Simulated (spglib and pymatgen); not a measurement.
Nd$_{2}$MnFe$_{3}$Si$_{4}$ in P-4m2

Space group P-4m2 (No. 115); a = 3.996 Å, b = 3.996 Å, c = 10.005 Å, α = 90.00°, β = 90.00°, γ = 90.00°

```
atom  site  symmetry       x       y       z
----  ----  --------  ------  ------  ------
Nd      2g      2mm.  0.0000  0.5000  0.2559
Mn      1b      -4m2  0.5000  0.5000  0.0000
Fe      1d      -4m2  0.0000  0.0000  0.5000
Fe      1a      -4m2  0.0000  0.0000  0.0000
Fe      1c      -4m2  0.5000  0.5000  0.5000
Si      2g      2mm.  0.5000  0.0000  0.1247
Si      2g      2mm.  0.5000  0.0000  0.3905
```

Question: Expand the sites to the full conventional cell.

Answer: 10 atoms, in fractional coordinates:

```
atom       x       y       z
----  ------  ------  ------
Nd    0.0000  0.5000  0.2559
Nd    0.5000  0.0000  0.7441
Mn    0.5000  0.5000  0.0000
Fe    0.0000  0.0000  0.5000
Fe    0.0000  0.0000  0.0000
Fe    0.5000  0.5000  0.5000
Si    0.0000  0.5000  0.8753
Si    0.5000  0.0000  0.1247
Si    0.0000  0.5000  0.6095
Si    0.5000  0.0000  0.3905
```

Coordinates from mp-1220437 of the Materials Project (computed, not measured). (spglib and pymatgen; tolerance 0.01 Å.)
